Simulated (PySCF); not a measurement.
Gas-phase reaction: 3 H2CSiH2 + C3H8 + 4 H → 3 ethylsilane

Computed with PySCF and rigid-rotor harmonic-oscillator thermochemistry at 1 bar. † marks an energy on the PBE0/def2-TZVP geometry and frequencies; other levels use their own. 6-31G* has spherical d functions here. Open shells (unrestricted): H (multiplicity 2); the rest are closed-shell singlets. B3LYP is the form with VWN-RPA correlation. H2CSiH2: computed as isolated molecules; such fragments, hydroxides, amides, oligomers or adducts are transient or little studied in the gas.

PBE/def2-SVP gives ΔH°(298 K) = -1408 kJ.

**Question.** What do B3LYP/6-31G*, PBE0/def2-SVP†, HF/6-31G* give?

**Answer.** B3LYP/6-31G*: -1458 kJ; PBE0/def2-SVP†: -1459 kJ; HF/6-31G*: -1316 kJ. For scale, ΔH°(298 K) is -1408 kJ at this level, -1466 kJ at ωB97M-V/def2-TZVP†, and runs from -1639 to -1292 kJ over the 20 levels computed († marks an energy on the PBE0/def2-TZVP geometry).
